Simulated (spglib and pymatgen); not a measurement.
The cell below is in an arbitrary setting: basis, origin, orientation and order of atoms are not standard.

```cif
data_Au6Dy6Sb8
_chemical_formula_sum 'Au6 Dy6 Sb8'
_space_group_name_H-M_alt 'P 1'
_space_group_IT_number 1
_cell_length_a 16.38424
_cell_length_b 9.88007
_cell_length_c 13.97254
_cell_angle_alpha 135.000
_cell_angle_beta 148.518
_cell_angle_gamma 25.239
loop_
_space_group_symop_operation_xyz
  'x, y, z'
loop_
_atom_site_label
_atom_site_type_symbol
_atom_site_fract_x
_atom_site_fract_y
_atom_site_fract_z
_atom_site_occupancy
Au1 Au 0.68215 0.66829 0.40335 1
Au2 Au 0.43215 0.54329 0.52835 1
Au3 Au 0.18215 0.91829 0.77835 1
Au4 Au 0.68215 0.91829 0.90335 1
Au5 Au 0.93215 0.54329 0.27835 1
Au6 Au 0.18215 0.66829 0.02835 1
Dy1 Dy 0.18215 0.41829 0.27835 1
Dy2 Dy 0.68215 0.16829 0.40335 1
Dy3 Dy 0.68215 0.41829 0.90335 1
Dy4 Dy 0.18215 0.16829 0.52835 1
Dy5 Dy 0.93215 0.54329 0.77835 1
Dy6 Dy 0.43215 0.54329 0.02835 1
Sb1 Sb 0.50747 0.89265 0.15335 1
Sb2 Sb 0.85683 0.36861 0.82803 1
Sb3 Sb 0.00747 0.89265 0.15335 1
Sb4 Sb 0.00747 0.04329 0.47867 1
Sb5 Sb 0.85683 0.86861 0.65335 1
Sb6 Sb 0.35683 0.86861 0.32803 1
Sb7 Sb 0.35683 0.36861 0.65335 1
Sb8 Sb 0.50747 0.04329 0.97867 1
```

Reduce this cell to its standard setting and name the space group.

Cubic, point group -43m, Pearson symbol cI40; the primitive cell holds 20 atoms. Sites, in one of the equivalent choices of origin:

Space group I-43d (No. 220); a = 9.880 Å, b = 9.880 Å, c = 9.880 Å, α = 90.00°, β = 90.00°, γ = 90.00°

| atom | site | symmetry | x | y | z |
|---|---|---|---|---|---|
| Dy | 12a | -4.. | 0.0000 | 0.2500 | 0.3750 |
| Sb | 16c | .3. | 0.0873 | 0.0873 | 0.0873 |
| Au | 12b | -4.. | 0.1250 | 0.5000 | 0.2500 |

Structure: Materials Project mp-984350, relaxed with DFT. Worked out with spglib and pymatgen to 0.01 Å.
